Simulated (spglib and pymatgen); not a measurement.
AlH$_{3}$O$_{3}$: orthorhombic, a = 5.0780 Å, b = 5.1357 Å, c = 7.2505 Å, α = 90.00°, β = 90.00°, γ = 90.00°.

Q: Compute d for (213) and (112) and their interplanar angle.

A: d(213) = 1.657 Å, d(112) = 2.558 Å, angle between normals 13.3°; both lie in the zone [-1 -1 1].

Q: Compute d for (210) and (310) and their interplanar angle.

A: d(210) = 2.276 Å, d(310) = 1.608 Å, angle between normals 8.1°; both lie in the zone [0 0 -1].

Q: Give the spacings of the planes (0 3 -2) and (2 3 -1) and the angle between them.

A: d(0 3 -2) = 1.548 Å, d(2 3 -1) = 1.393 Å, angle between normals 35.1°; both lie in the zone [3 -4 -6].

Structure: Materials Project mp-985293, relaxed with DFT. Analysis: spglib and pymatgen, 0.01 Å.
